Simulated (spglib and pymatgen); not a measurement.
Simulated powder pattern, Cu Kα1, λ = 1.54056 Å (kinematic, ideal powder, no thermal factors, no anomalous dispersion; the 14 strongest lines at most, above 1 %, up to 2θ = 90°):

```csv
2θ (°),I/Imax (%)
12.69,27
24.44,15
25.54,100
29.57,29
42.32,58
44.36,7.5
50.08,49
52.47,10.0
58.70,5.3
61.39,8.8
67.60,20
69.60,15
77.39,17
83.07,16
```

Pick the candidate that matches the pattern.
(A) RbBi2Br7, P-1 (No. 2), a = 7.6363 Å, b = 9.6851 Å, c = 10.5541 Å, α = 75.91°, β = 84.18°, γ = 76.79°
(B) Rb3ScF6, P4/mnc (No. 128), a = b = 6.3808 Å, c = 9.4276 Å, α = β = γ = 90.00°
(C) Rb2Bi4Se7, P2₁/m (No. 11), a = 13.1759 Å, b = 4.2350 Å, c = 15.2137 Å, α = γ = 90.00°, β = 93.09°
(D) RbBiF4, Fd-3m, origin choice 1 (No. 227), a = b = c = 12.0719 Å, α = β = γ = 90.00°

D, RbBiF4, Fd-3m, origin choice 1 (No. 227), a = b = c = 12.0719 Å, α = β = γ = 90.00°

Other candidates: Rb2Bi4Se7, DFT-relaxed, Materials Project mp-1219787; RbBi2Br7, DFT-relaxed, Materials Project mp-1105176; Rb3ScF6, DFT-relaxed, Materials Project mp-1209282.

Structure: Materials Project mp-615746, relaxed with DFT. (spglib and pymatgen; tolerance 0.01 Å.)
